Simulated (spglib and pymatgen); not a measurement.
Simulated powder pattern, Fe Kα, λ = 1.93735 Å (kinematic, ideal powder, no thermal factors, no anomalous dispersion; the 14 strongest lines at most, above 1 %, up to 2θ = 90°):

| 2θ (°) | I/Imax (%) |
|---|---|
| 19.90 | 100 |
| 26.13 | 54 |
| 38.99 | 54 |
| 39.48 | 34 |
| 42.62 | 15 |
| 47.55 | 15 |
| 48.13 | 29 |
| 52.53 | 21 |
| 53.76 | 22 |
| 55.58 | 14 |
| 63.03 | 12 |
| 64.47 | 14 |
| 68.39 | 16 |
| 75.01 | 14 |

Q: To which candidate does the pattern belong?
A. FeH4(ClO)2, C2/m (No. 12), a = 7.5618 Å, b = 8.5694 Å, c = 3.7211 Å, α = γ = 90.00°, β = 101.40°
B. MgH4(ClO)2, C2/m (No. 12), a = 8.0511 Å, b = 8.4815 Å, c = 3.7030 Å, α = γ = 90.00°, β = 105.05°
C. MoH2Cl2O3, Pmn2₁ (No. 31), a = 9.2640 Å, b = 3.9299 Å, c = 7.8900 Å, α = β = γ = 90.00°
D. CdHClO, P6₃mc (No. 186), a = b = 3.7349 Å, c = 10.4195 Å, α = β = 90.00°, γ = 120.00°

A: A, FeH4(ClO)2, C2/m (No. 12), a = 7.5618 Å, b = 8.5694 Å, c = 3.7211 Å, α = γ = 90.00°, β = 101.40°

Other candidates: CdHClO, DFT-relaxed, Materials Project mp-644222; MgH4(ClO)2, DFT-relaxed, Materials Project mp-24336; MoH2Cl2O3, DFT-relaxed, Materials Project mp-731671.

The structure is the DFT-relaxed one (GGA, GGA+U or r2SCAN) of Materials Project entry mp-23880. Analysis: spglib and pymatgen, 0.01 Å.
